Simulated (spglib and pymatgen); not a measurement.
Space group Fm-3m (No. 225); a = b = c = 8.9013 Å, α = β = γ = 90.00°

| atom | site | symmetry | x | y | z |
|---|---|---|---|---|---|
| Rb | 8c | -43m | 0.2500 | 0.2500 | 0.2500 |
| Ag | 4b | m-3m | 0.5000 | 0.5000 | 0.5000 |
| Ru | 4a | m-3m | 0.0000 | 0.0000 | 0.0000 |
| F | 24e | 4m.m | 0.0000 | 0.0000 | 0.2286 |

**Question.** List all atoms of the conventional cell.

**Answer.** 40 atoms, in fractional coordinates:

```json
[
 {"atom": "Rb", "x": "0.2500", "y": "0.2500", "z": "0.2500"},
 {"atom": "Rb", "x": "0.2500", "y": "0.2500", "z": "0.7500"},
 {"atom": "Rb", "x": "0.2500", "y": "0.7500", "z": "0.2500"},
 {"atom": "Rb", "x": "0.2500", "y": "0.7500", "z": "0.7500"},
 {"atom": "Rb", "x": "0.7500", "y": "0.2500", "z": "0.2500"},
 {"atom": "Rb", "x": "0.7500", "y": "0.2500", "z": "0.7500"},
 {"atom": "Rb", "x": "0.7500", "y": "0.7500", "z": "0.2500"},
 {"atom": "Rb", "x": "0.7500", "y": "0.7500", "z": "0.7500"},
 {"atom": "Ag", "x": "0.0000", "y": "0.0000", "z": "0.5000"},
 {"atom": "Ag", "x": "0.0000", "y": "0.5000", "z": "0.0000"},
 {"atom": "Ag", "x": "0.5000", "y": "0.0000", "z": "0.0000"},
 {"atom": "Ag", "x": "0.5000", "y": "0.5000", "z": "0.5000"},
 {"atom": "Ru", "x": "0.0000", "y": "0.0000", "z": "0.0000"},
 {"atom": "Ru", "x": "0.0000", "y": "0.5000", "z": "0.5000"},
 {"atom": "Ru", "x": "0.5000", "y": "0.0000", "z": "0.5000"},
 {"atom": "Ru", "x": "0.5000", "y": "0.5000", "z": "0.0000"},
 {"atom": "F", "x": "0.0000", "y": "0.0000", "z": "0.2286"},
 {"atom": "F", "x": "0.0000", "y": "0.0000", "z": "0.7714"},
 {"atom": "F", "x": "0.0000", "y": "0.2286", "z": "0.0000"},
 {"atom": "F", "x": "0.0000", "y": "0.2714", "z": "0.5000"},
 {"atom": "F", "x": "0.0000", "y": "0.5000", "z": "0.2714"},
 {"atom": "F", "x": "0.0000", "y": "0.5000", "z": "0.7286"},
 {"atom": "F", "x": "0.0000", "y": "0.7286", "z": "0.5000"},
 {"atom": "F", "x": "0.0000", "y": "0.7714", "z": "0.0000"},
 {"atom": "F", "x": "0.2286", "y": "0.0000", "z": "0.0000"},
 {"atom": "F", "x": "0.2286", "y": "0.5000", "z": "0.5000"},
 {"atom": "F", "x": "0.2714", "y": "0.0000", "z": "0.5000"},
 {"atom": "F", "x": "0.2714", "y": "0.5000", "z": "0.0000"},
 {"atom": "F", "x": "0.5000", "y": "0.0000", "z": "0.2714"},
 {"atom": "F", "x": "0.5000", "y": "0.0000", "z": "0.7286"},
 {"atom": "F", "x": "0.5000", "y": "0.2286", "z": "0.5000"},
 {"atom": "F", "x": "0.5000", "y": "0.2714", "z": "0.0000"},
 {"atom": "F", "x": "0.5000", "y": "0.5000", "z": "0.2286"},
 {"atom": "F", "x": "0.5000", "y": "0.5000", "z": "0.7714"},
 {"atom": "F", "x": "0.5000", "y": "0.7286", "z": "0.0000"},
 {"atom": "F", "x": "0.5000", "y": "0.7714", "z": "0.5000"},
 {"atom": "F", "x": "0.7286", "y": "0.0000", "z": "0.5000"},
 {"atom": "F", "x": "0.7286", "y": "0.5000", "z": "0.0000"},
 {"atom": "F", "x": "0.7714", "y": "0.0000", "z": "0.0000"},
 {"atom": "F", "x": "0.7714", "y": "0.5000", "z": "0.5000"}
]
```

Structure: Materials Project mp-1110601, relaxed with DFT. (spglib and pymatgen; tolerance 0.01 Å.)
